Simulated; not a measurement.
# Optical spectrum of TiO2 (Rutile) with electron-hole interaction

Wanted: the optical gap of TiO2 (Rutile), as against its quasiparticle gap.

Calculated with an electronic-structure code; G0W0 and the Bethe-Salpeter equation on PBE, plane waves, PAW.

## 1. The starting structure

Symmetry: P4_2/mnm, No. 136, tetragonal system. Conventional cell: a = 4.592 Å, b = 4.592 Å, c = 2.957 Å, α = 90.00°, β = 90.00°, γ = 90.00°. Nearest to Ti lie 6 O at 1.95 to 1.98 Å. Nearest to O lie 3 Ti at 1.95 to 1.98 Å. Farther neighbours and most contacts between anions are not listed.

The cell and positions come from the Crystallography Open Database and are kept as given unless a step says otherwise.

## 2. G0W0 for the gap opening

G0W0 replaces the xc potential by the self-energy, built once from these orbitals. Only a window of levels is corrected, while the sums run over the empty bands that the input names. This step takes PAW set soft_1 files.

This step: G0W0 on PBE, plane waves, PAW; PAW set soft_1.

File input.yaml:

```yaml
crystal:
  lattice:
    - [4.5922, 0.0, 0.0]
    - [0.0, 4.5922, 0.0]
    - [0.0, 0.0, 2.9574]
  atoms:
    - { symbol: Ti, position: [0.0, 0.0, 0.0] }
    - { symbol: Ti, position: [0.5, 0.5, 0.5] }
    - { symbol: O, position: [0.30496, 0.30496, 0.0] }
    - { symbol: O, position: [0.19504, 0.80496, 0.5] }
    - { symbol: O, position: [0.69504, 0.69504, 0.0] }
    - { symbol: O, position: [0.80496, 0.19504, 0.5] }
kpoints:
  mp_grid: { grid: [4, 4, 6] }
hamiltonian:
  xc: pbe
  pseudopotentials: { kind: paw, paw: { folder: soft_1 } }
scf:
  occupations: { method: fixed }
gw:
  n_empty_bands: 260
  ecut_chi: 150.0
  qp_bands: [v2, c2]
  qp_kpoints: band_edges
  screening: { model: contour_deformation }
```

On the command line:

```
dft run input.yaml --threads 3 --pin off --max-ram 92160MiB --backend cuda --events-out ev --progress --plain --runs-dir out --devices 1 --max-vram 13GiB
```

Numbers of over 12 decimals in the logs are rounded to 6 here.

Output:

```text
GPUs: using 1 of 1 available (devices: 1).
Engine: dft, x86_64-unknown-linux-gnu
Pseudopotentials: kind: paw
Pseudopotential: Ti, paw, valence charge 12, recommended cutoff 420 eV (normal), soft_1/Ti.paw
Pseudopotential: O, paw, valence charge 6, recommended cutoff 420 eV (normal), soft_1/O.paw
Functional definition: PBE
  parameter kappa = 0.804
  parameter beta = 0.066725
  exchange = pbe_x(kappa = kappa, mu = beta*pi^2/3)
  correlation = pbe_c(beta = beta)
device memory: the entry about to start is reckoned to put 0.8 GiB on a device that reports 52.8 GiB free (of which the cap on the GPU budget leaves the run 13.0 GiB)
GPU FFT provider: cuFFT
GPU libraries: cuBLAS 13.8.2, cuFFT 12.4.0, cuSOLVER 12.3.4
Crystal: 6 atoms, lattice volume = 62.367 Å³
Basis set: ecut = 420 eV, 1217 PW (Γ)
Bands: 30, of which v1, the nominal top of the filled ones, is band 24 counted from 1 (23 counted from 0)
Symmetry: 16 space group operations
Space group: P42/mnm (ITA 136), of the structure as read, at distance tolerance 4.0e-5 Å
k-points: 24 of 96
Non-local potential: Ti, projectors of the file, l = 0: 3, l = 1: 2, l = 2: 3, l = 3: 1
Non-local potential: O, projectors of the file, l = 0: 2, l = 1: 2, l = 2: 1
PAW form: soft (Blöchl's): semilocal exchange-correlation on the pseudo side does not see the compensation charge
PAW one-centre angular grid: Ti, 590 points (default); XC on 64 Gauss nodes
PAW one-centre angular grid: O, 110 points (default); XC on 64 Gauss nodes
Initial density: superposition of atomic densities (chi_scale 0.1, normalization cell, long waves kept (reshape's long-wave potential 0.00 eV rms))
[...]
gw.qp_kpoints: band_edges: 19 of 24 stored k-points solved, in 1 pass; an edge of the gap read off the rows below is read off those points alone
    valence top: of the k-points left out ik 8 came nearest to being solved in a further pass, in band 23 (counted from 1, as in the quasiparticle table): it holds the edge there only if its correction is more favourable than any solved in that band by at least 0.738 eV; those differ by 0.136 eV
    conduction bottom: of the k-points left out ik 7 came nearest to being solved in a further pass, in band 26 (counted from 1, as in the quasiparticle table): it holds the edge there only if its correction is more favourable than any solved in that band by at least 0.516 eV; those differ by 0.184 eV
    ik  band        ε_KS         Σx   Σc(E_QP)       V_xc       Z   E_QP_lin       E_QP  E_QP is
     0    23      8.6373   -26.1831     4.3867   -21.5708  0.7158     8.4108     8.4117  root
     0    24      9.0679   -26.1133     4.5815   -21.3299  0.7038     8.8651     8.8659  root
     0    25     10.9694   -13.4141    -7.0935   -21.7087  0.7174    12.2049    12.1705  root
     0    26     11.2775   -13.3859    -6.8210   -21.3217  0.7182    12.4222    12.3923  root
     1    23      8.1145   -25.4937     4.0434   -21.2500  0.7140     7.9134     7.9142  root
     1    24      8.9093   -26.0274     4.7555   -21.0359  0.7021     8.6721     8.6733  root
     1    25     11.3527   -13.3096    -7.4254   -21.8870  0.7038    12.5405    12.5048  root
     1    26     11.4932   -13.8290    -7.0337   -22.0439  0.7132    12.7099    12.6745  root
[...]
23    23      8.4014   -26.2404     4.6288   -21.3388  0.7095     8.1270     8.1286  root
    23    24      8.4014   -26.2404     4.6288   -21.3388  0.7095     8.1270     8.1286  root
    23    25     11.6845   -13.8581    -7.0272   -21.9669  0.6984    12.7990    12.7661  root
    23    26     11.6845   -13.8581    -7.0272   -21.9669  0.6984    12.7990    12.7661  root
[key lines of the parts left out:]
SCF converged after 9 iterations
Free energy (F): -7277.292937 eV
Fermi energy:    9.067874 eV
```

Run time: 40 s. Hardware: 1 × NVIDIA H100 80GB HBM3 (shared by 6 runs) with 3 threads of AMD EPYC 7R13 (Zen 3), shared host; peak memory 1.4 GiB; 50 s of CPU time.

This step gave:

- bands summed: 284
- RPA ε∞ on this mesh (eigenvalues): 7.168, 7.168, 8.601
- plane waves in the screening matrix: 265
- q-points in the mesh: 96
- G0W0 gap on the mesh: 3.246 eV
- k of the valence top: 0, 0, 0
- k of the conduction bottom: 0, -0.5, -0.5
- starting gap on the mesh: 1.902 eV
- Z at the valence top: 0.7038
- Z at the conduction bottom: 0.7162
- least direct G0W0 gap on the computed points: 3.305 eV

The gap on the mesh goes from 1.90 eV to 3.25 eV, a correction of +1.34 eV, though a band edge has moved to another state.

The least gap on the mesh changes by +1.344 eV and the levels at the start's least direct gap part by 1.403 eV; the latter is taken as a rigid shift (scissors) of the empty bands in the next step.

## 3. Excitons and spectrum

Optical absorption needs the electron-hole interaction, solved here in a basis of vertical transitions on the mesh. The screening is rebuilt for this mesh, statically, with 101 empty bands and 150 eV, which need not match the G0W0 run that gave the shift.

This step: Bethe-Salpeter equation with static RPA screening on PBE, plane waves, PAW; PAW set soft_1.

input.yaml: that of step 2 with these lines changed.

```diff
@@ -20,6 +20,14 @@
 gw:
-  n_empty_bands: 260
-  ecut_chi: 150.0
-  qp_bands: [v2, c2]
-  qp_kpoints: band_edges
-  screening: { model: contour_deformation }
+  n_empty_bands: 101
+  ecut_chi: 150
+  qp_bands: [v1, c1]
+  qp_kpoints: []
+  bse:
+    transition_bands: [v12, c6]
+    qp_source: scissors
+    spin: both
+    broadening: 0.15
+    e_max: 9
+    de: 0.1
+    n_excitons: 12
+    scissors: 1.403
```

Output:

```text
GPUs: using 1 of 1 available (devices: 1).
[...]
GPU FFT provider: cuFFT
GPU libraries: cuBLAS 13.8.2, cuFFT 12.4.0, cuSOLVER 12.3.4
Crystal: 6 atoms, lattice volume = 62.367 Å³
Basis set: ecut = 420 eV, 1217 PW (Γ)
Bands: 30, of which v1, the nominal top of the filled ones, is band 24 counted from 1 (23 counted from 0)
Symmetry: 16 space group operations
[...]
k-points: 24 of 96
[...]
GPU buffer pool allocated for 20480 grid points (all kernels)
[...]
SCF iter   1: F=—  HF=-7277.523092 eV  |F-HF|=—  |Δ(HF+E_count)|=         —  Δρ=6.57e-2  dr2=2.62e0  ethr=3.10e-3  ⟨swp⟩=4.0  Hψ=2323  notcnv=0  defer=43
[...]
SCF iter   9: F=-7277.292937 eV  HF=-7277.292937 eV  |F-HF|=4.21e-9  |Δ(HF+E_count)|=   4.46e-8  Δρ=3.75e-6  dr2=7.54e-9  ethr=2.08e-10  ⟨swp⟩=4.0  Hψ=1968  notcnv=0
SCF 1 converged in 9 iterations: F = -7277.292937 eV  dr2 = 7.54e-9
[...]
NSCF: frozen V_eff on 24 k-points, pencils in batches of 32, up to order 120
[...]
NSCF: frozen V_eff on 24 k-points
G₀W₀ screening: q 1/24
[... further progress lines ...]
BSE kernel: spin channel 1/2
BSE solve: spin channel 1/2
BSE kernel: spin channel 2/2
BSE solve: spin channel 2/2
SCF converged after 9 iterations
Free energy (F): -7277.292937 eV
[...]
Internal energy: -7277.292937 eV  (E = F + TS)
E sigma→0 (E₀):  -7277.292937 eV
Fermi energy:    9.067874 eV
[...]
--- Band table (eV; the first three rows and the last of 24) ---
  k-point 0: bands = [... 20 lower, 8.3784, 8.6373, 8.6373, 9.0679, 10.9694, 11.2775, 11.5012, 11.5911, ... 2 higher]
  k-point 1: bands = [... 20 lower, 7.3875, 8.1145, 8.1145, 8.9093, 11.3527, 11.4932, 11.5358, 11.9252, ... 2 higher]
  k-point 2: bands = [... 20 lower, 7.0479, 7.5048, 7.5048, 8.0936, 11.4404, 11.8156, 12.2371, 12.5098, ... 2 higher]
  k-point 23: bands = [... 20 lower, 7.7945, 7.7945, 8.4014, 8.4014, 11.6845, 11.6845, 12.3008, 12.3008, ... 2 higher]
--- G₀W₀: static screening alone, 96 q-points, 101 empty bands' worth ---
[...]
no quasiparticle row is asked (gw.qp_kpoints: []): no self-energy is formed
--- BSE, the full Hamiltonian: transition bands 13..30 (1-based), QP source scissors Δ = 1.4030 eV, η = 0.1500 eV ---
  direct gap over the transition bands E_g = 3.3045 eV
  independent-particle ε₂ (isotropic): the first peak in photon energy that reaches 0.5 of the largest value on the photon grid stands at 4.4000 eV
  singlet: D = 6912 transitions (at most N_k N_v N_c = 96·12·6), matrices of 47.79 MB by symmetry, their asymmetry as assembled 6.35e-18
    solver: dense (6912 poles)
    ε₂ (isotropic): the first peak in photon energy that reaches 0.5 of the largest value on the photon grid stands at 3.9000 eV
    lowest excitons Ω (binding E_g − Ω): Ω1 = 3.0181 eV (0.2864 eV) Ω2 = 3.3144 eV (-0.0099 eV) Ω3 = 3.4176 eV (-0.1131 eV)
  triplet (exchange-off; dark — its exciton energies are the physical product): D = 6912 transitions (at most N_k N_v N_c = 96·12·6), matrices of 47.79 MB by symmetry, their asymmetry as assembled 6.37e-18
    solver: dense (6912 poles)
[...]
```

Elapsed: 30 s, on 1 × NVIDIA H100 80GB HBM3 (shared by 6 runs) with 3 threads; peak memory 1.6 GiB; 39 s of CPU time.

This step gave:

- RPA ε∞ on this mesh (eigenvalues): 7.159, 7.159, 8.590
- lowest singlet exciton: 3.018 eV
- binding of the lowest state below the direct gap: 0.2864 eV
- first strong exciton (over a fiftieth of the strongest listed): 3.444 eV
- direct gap of the transition levels: 3.305 eV
- transitions in the window: 6912
- lowest triplet exciton: 3.015 eV
- triplet binding: 0.2896 eV

The binding is 0.96 times the screened Coulomb term of one mesh cell (0.30 eV), so it is not shown settled.

The lowest singlet stands at 3.018 eV, 0.286 eV under the least direct gap on its mesh.

Singlet. Exciton lines, with heights relative to the strongest:

| position (eV) | lines merged | label | weight, relative |
| --- | --- | --- | --- |
| 3.018 | 1 | binding 0.286 eV | 0.0 |
| 3.314 | 1 | 0.010 eV above the gap | 0.0 |
| 3.418 | 1 | 0.113 eV above the gap | 0.0 |
| 3.444 | 2 | 0.140 eV above the gap | 65 |
| 3.470 | 1 | 0.165 eV above the gap | 0.0 |
| 3.512 | 1 | 0.208 eV above the gap | 0.0 |
| 3.513 | 2 | 0.208 eV above the gap | 13 |
| 3.572 | 1 | 0.267 eV above the gap | 100 |
| 3.597 | 2 | 0.293 eV above the gap | 14 |

Labels count from the least direct gap. A state built on deeper or higher bands can be bound though it lies near or above that gap.

The ε₂ has structure finer than the step of the table below, so its rows give means over 0.25 eV, whole bins alone (the curve runs from 0 to 9 eV). Peaks (eV: height): BSE xx=yy 3.900: 14.0; BSE zz 4.000: 19.8, 4.500: 13.2; no interaction, no local fields xx=yy 5.000: 10.7, 5.800: 8.09; no interaction, no local fields zz 4.400: 11.6, 5.200: 14.1, 8.800: 4.42.

Lorentzian half-width 0.15 eV; transition window only. Limits: finite bands, cutoff and mesh; exciton not shown settled in the k mesh. ε₂ against photon energy; means over each step:

| photon energy (eV) | BSE xx=yy | BSE zz | no interaction, no local fields xx=yy | no interaction, no local fields zz |
| --- | --- | --- | --- | --- |
| 0.25 | 0.0134 | 0.0181 | 0.00883 | 0.0109 |
| 0.50 | 0.0274 | 0.0371 | 0.0179 | 0.0222 |
| 0.75 | 0.0426 | 0.0577 | 0.0276 | 0.0342 |
| 1.00 | 0.0597 | 0.0811 | 0.0382 | 0.0473 |
| 1.25 | 0.0799 | 0.109 | 0.0502 | 0.0622 |
| 1.50 | 0.105 | 0.143 | 0.0642 | 0.0795 |
| 1.75 | 0.136 | 0.187 | 0.0809 | 0.100 |
| 2.00 | 0.179 | 0.247 | 0.102 | 0.126 |
| 2.25 | 0.238 | 0.331 | 0.128 | 0.159 |
| 2.50 | 0.329 | 0.462 | 0.165 | 0.204 |
| 2.75 | 0.482 | 0.682 | 0.216 | 0.268 |
| 3.00 | 0.790 | 1.12 | 0.295 | 0.365 |
| 3.25 | 1.64 | 2.28 | 0.437 | 0.530 |
| 3.50 | 3.82 | 6.38 | 0.790 | 0.883 |
| 3.75 | 9.98 | 14.6 | 1.60 | 1.89 |
| 4.00 | 12.0 | 18.9 | 2.77 | 4.17 |
| 4.25 | 9.84 | 13.1 | 6.49 | 9.41 |
| 4.50 | 9.59 | 12.2 | 8.54 | 10.6 |
| 4.75 | 8.49 | 9.79 | 9.32 | 9.17 |
| 5.00 | 6.75 | 6.60 | 10.4 | 11.4 |
| 5.25 | 6.93 | 5.16 | 8.43 | 13.1 |
| 5.50 | 6.39 | 4.41 | 6.91 | 10.0 |
| 5.75 | 4.96 | 3.76 | 7.87 | 8.87 |
| 6.00 | 3.94 | 3.90 | 7.62 | 7.22 |
| 6.25 | 2.90 | 3.95 | 7.11 | 5.99 |
| 6.50 | 2.55 | 5.12 | 4.84 | 4.14 |
| 6.75 | 1.89 | 4.11 | 3.85 | 3.67 |
| 7.00 | 1.41 | 2.48 | 3.34 | 3.98 |
| 7.25 | 1.16 | 1.97 | 2.57 | 4.54 |
| 7.50 | 1.29 | 2.54 | 1.78 | 2.96 |
| 7.75 | 1.05 | 2.40 | 1.79 | 2.75 |
| 8.00 | 0.932 | 2.26 | 1.92 | 2.73 |
| 8.25 | 0.719 | 1.85 | 1.98 | 2.43 |
| 8.50 | 0.555 | 0.926 | 1.58 | 2.62 |
| 8.75 | 0.402 | 0.571 | 1.14 | 4.09 |

Lorentzian half-width 0.15 eV; transition window only. The ε₁ by photon energy:

| photon energy (eV) | BSE xx=yy | BSE zz | no interaction, no local fields xx=yy | no interaction, no local fields zz |
| --- | --- | --- | --- | --- |
| 0.0 | 4.57 | 5.66 | 4.17 | 4.97 |
| 0.5 | 4.61 | 5.72 | 4.20 | 5.00 |
| 1.0 | 4.75 | 5.91 | 4.30 | 5.12 |
| 1.5 | 5.02 | 6.27 | 4.46 | 5.32 |
| 2.0 | 5.47 | 6.90 | 4.73 | 5.66 |
| 2.5 | 6.27 | 8.00 | 5.16 | 6.19 |
| 3.0 | 7.85 | 10.2 | 5.88 | 7.08 |
| 3.5 | 11.1 | 16.0 | 7.29 | 8.82 |
| 4.0 | 3.83 | 4.47 | 9.55 | 12.0 |
| 4.5 | 1.26 | -0.194 | 6.58 | 6.22 |
| 5.0 | -1.20 | -4.24 | 3.05 | 6.34 |
| 5.5 | -2.80 | -2.55 | 1.07 | -1.28 |
| 6.0 | -3.23 | -1.28 | -1.04 | -2.94 |
| 6.5 | -2.55 | -1.01 | -3.50 | -2.82 |
| 7.0 | -1.98 | -2.95 | -2.80 | -0.979 |
| 7.5 | -1.29 | -1.35 | -2.26 | -2.37 |
| 8.0 | -1.18 | -2.04 | -1.58 | -1.61 |
| 8.5 | -0.980 | -2.35 | -1.89 | -0.416 |
| 9.0 | -0.671 | -1.57 | -1.60 | -3.36 |

## 4. The same with G0W0 levels in place of the rigid shift

Each level now takes its own G0W0 correction in place of one rigid shift; window or cutoffs may differ too, as the input shows.

input.yaml, the sections that differ from step 3:

```yaml
gw:
  n_empty_bands: 186
  ecut_chi: 150
  qp_bands: [v1, c1]
  screening: { model: contour_deformation }
  bse:
    transition_bands: [v5, c6]
    qp_source: gw
    spin: both
    broadening: 0.15
    e_max: 7
    de: 0.05
    n_excitons: 12
# crystal, kpoints, hamiltonian, scf: as in step 3
```

Output:

```text
GPUs: using 1 of 1 available (devices: 1).
[...]
GPU FFT provider: cuFFT
GPU libraries: cuBLAS 13.8.2, cuFFT 12.4.0, cuSOLVER 12.3.4
Crystal: 6 atoms, lattice volume = 62.367 Å³
Basis set: ecut = 420 eV, 1217 PW (Γ)
Bands: 30, of which v1, the nominal top of the filled ones, is band 24 counted from 1 (23 counted from 0)
Symmetry: 16 space group operations
[...]
k-points: 24 of 96
[...]
GPU buffer pool allocated for 20480 grid points (all kernels)
[...]
SCF iter   1: F=—  HF=-7277.523092 eV  |F-HF|=—  |Δ(HF+E_count)|=         —  Δρ=6.57e-2  dr2=2.62e0  ethr=3.10e-3  ⟨swp⟩=4.0  Hψ=2323  notcnv=0  defer=43
[...]
SCF iter   9: F=-7277.292937 eV  HF=-7277.292937 eV  |F-HF|=4.21e-9  |Δ(HF+E_count)|=   4.46e-8  Δρ=3.75e-6  dr2=7.54e-9  ethr=2.08e-10  ⟨swp⟩=4.0  Hψ=1968  notcnv=0
SCF 1 converged in 9 iterations: F = -7277.292937 eV  dr2 = 7.54e-9
[...]
0    22      8.6373   -26.1831     4.4742   -21.5708  0.7159     8.4988     8.4992  root
     0    23      8.6373   -26.1831     4.4742   -21.5708  0.7159     8.4988     8.4992  root
     0    24      9.0679   -26.1133     4.6672   -21.3299  0.7038     8.9514     8.9516  root
     0    25     10.9694   -13.4141    -6.9978   -21.7087  0.7175    12.3072    12.2662  root
     0    26     11.2775   -13.3859    -6.7271   -21.3217  0.7183    12.5220    12.4862  root
     0    27     11.5012   -13.6133    -7.2525   -22.1101  0.7003    12.7893    12.7455  root
[...]
23    27     12.3008   -13.7785    -8.3369   -23.4736  0.6802    13.7277    13.6591  root
    23    28     12.3008   -13.7785    -8.3369   -23.4736  0.6802    13.7277    13.6591  root
    23    29     12.3146   -14.1529    -7.1325   -22.4737  0.6872    13.5512    13.5028  root
    23    30     12.3146   -14.1529    -7.1325   -22.4737  0.6872    13.5512    13.5028  root
[...]
direct gap over the transition bands E_g = 3.3146 eV
[...]
solver: dense (3174 poles)
[...]
solver: dense (3174 poles)
[...]
[key lines of the parts left out:]
SCF converged after 9 iterations
Free energy (F): -7277.292937 eV
Fermi energy:    9.067874 eV
```

It took 47 s on 1 × NVIDIA H100 80GB HBM3 (shared by 6 runs) with 3 threads; peak memory 1.5 GiB.

Numbers from this step:

```
RPA ε∞ on this mesh (eigenvalues)                              : 7.166, 7.166, 8.598
lowest singlet exciton                                         : 3.030 eV
binding of the lowest state below the direct gap               : 0.2849 eV
first strong exciton (over a fiftieth of the strongest listed) : 3.476 eV
direct gap of the transition levels                            : 3.315 eV
transitions in the window                                      : 3174
lowest triplet exciton                                         : 3.027 eV
triplet binding                                                : 0.2874 eV
```

The binding is 0.96 times the screened Coulomb term of one mesh cell (0.30 eV), so it is not shown settled.

The lowest singlet stands at 3.030 eV, 0.285 eV under the least direct gap on its mesh; the first exciton run gave 3.018 eV and 0.286 eV.

(Continued in part 2 of 2.)

[Paths, hosts, dates, memory and timing lines, banners, echoed tables and standing remarks are left out of the program output.]

[Logs are printed without paths, hosts, clocks, repeated set-up lines and the standing remarks that a program may print on its own settings, such as how far it seeks lower states.]

[Runs of the session that timed out or met a known fault of the program may be left out.]

[Cells called generated may have been cut or substituted from an entry of the Crystallography Open Database or the Materials Project.]

[Hosts, paths, dates, database ids (printed as entryN), source tags and the programs' standing remarks are cut or masked in the printed files.]
